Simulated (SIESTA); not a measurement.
A self-consistent single point of SrI2 (P4_2/mnm, 6 atoms in the cell) with SIESTA.

Level of theory: GGA PBEsol, numerical atomic orbitals DZP, PseudoDojo PBEsol standard norm-conserving potentials (rewritten from UPF to PSML) (SIESTA).

```
SrI2
1.0
    7.71857     0.00000     0.00000
    0.00000     7.71857     0.00000
    0.00000     0.00000     4.97406
Sr I
2 4
Direct
  0.00000   0.00000   0.00000
  0.50000   0.50000   0.50000
  0.30191   0.30191   0.00000
  0.69809   0.69809   0.00000
  0.19809   0.80191   0.50000
  0.80191   0.19809   0.50000
```

Reference input (self-consistent single point, DFT, GGA PBEsol, numerical atomic orbitals DZP, PseudoDojo PBEsol standard norm-conserving potentials (rewritten from UPF to PSML)): XC.functional = GGA; XC.authors = PBEsol; potentials = PseudoDojo PBEsol standard; PAO.BasisSize = DZP; PAO.EnergyShift = 0.01 Ry; MeshCutoff = 350 Ry; kgrid.MonkhorstPack = 3 3 5; OccupationFunction = FD; ElectronicTemperature = 10 K; MaxSCFIterations = 150; SCF.Mixer.Method = Pulay; SCF.Mixer.Weight = 0.2. This run's input differs from it in these lines:

```diff
@@ -34,3 +34,3 @@
     0   3   0  0.0
-    0   0   5  0.0
+    0   0   5  0.5
 %endblock kgrid.MonkhorstPack
```

Output (repeated stretches shortened):

```
        iscf     Eharris(eV)        E_KS(eV)     FreeEng(eV)     dDmax    Ef(eV) dHmax(eV)
   scf:    1    -3273.991331    -3270.667921    -3270.667921  1.692310 -3.605079  3.452045
   scf:    2    -3270.938446    -3270.806882    -3270.806882  0.019771 -4.016960  2.550213
   scf:    3    -3271.042826    -3270.945688    -3270.945688  0.048215 -5.110168  0.227497
   scf:    4    -3270.952014    -3270.949610    -3270.949610  0.012762 -5.293752  0.057921
   scf:    5    -3270.949806    -3270.949730    -3270.949730  0.001816 -5.247106  0.028327
   scf:    6    -3270.949770    -3270.949752    -3270.949752  0.001077 -5.266251  0.005424
   scf:    7    -3270.949758    -3270.949755    -3270.949755  0.000964 -5.263526  0.000657
   scf:    8    -3270.949755    -3270.949755    -3270.949755  0.000014 -5.263357  0.001024
   scf:    9    -3270.949755    -3270.949755    -3270.949755  0.000025 -5.263879  0.000006
   scf:   10    -3270.949755    -3270.949755    -3270.949755  0.000000 -5.263878  0.000005
SCF Convergence by DM+H criterion
max |DM_out - DM_in|         :     0.0000002799
max |H_out - H_in|      (eV) :     0.0000050211
SCF cycle converged after 10 iterations

Using DM_out to compute the final energy and forces

siesta: E_KS(eV) =            -3270.9498

siesta: E_KS - E_eggbox =     -3270.9498

siesta: Atomic forces (eV/Ang):
     1    0.000000   -0.000000    0.000000
     2   -0.000000   -0.000000   -0.000000
     3    0.056603    0.056603    0.000000
     4   -0.056603   -0.056603    0.000000
     5   -0.056603    0.056603    0.000000
     6    0.056603   -0.056603    0.000000
   Tot   -0.000000   -0.000000    0.000000
   Max    0.056603
   Res    0.037735    sqrt( Sum f_i^2 / 3N )
   Max    0.056603    constrained

   [... lines left out ...]
siesta: FreeEng =     -3270.949755
   [... lines left out ...]
siesta:     0.004241   -0.000000    0.000000
siesta:    -0.000000    0.004241   -0.000000
siesta:     0.000000    0.000000    0.002215

siesta: Cell volume =        296.336204 Ang**3

siesta: Pressure (static):
siesta:                Solid            Molecule  Units
siesta:          -0.00003884         -0.00004106  Ry/Bohr**3
siesta:          -0.00356596         -0.00377004  eV/Ang**3
siesta:          -5.71329100         -6.04026923  kBar
```

The run converged in 10 iterations. Against the reference run the free energy is nearly the same (within 1 meV/atom), the pressure stays at -0.57 GPa, the largest force stays at 0.080 eV/Å and the gap on the mesh goes from 3.384 to 3.618 eV.

The starting cell comes from a database of computed structures (which also holds hypothetical and non-ambient phases and stackings), without a prior relaxation at this level. Spin-orbit coupling is off. Values carry the incompleteness of an atom-centred basis. The basis of the alkali or alkaline-earth atoms may lack their empty d shell, which can raise the gap. Another mesh or the band path of this cell gives a smaller gap, so this value is not converged in the mesh.
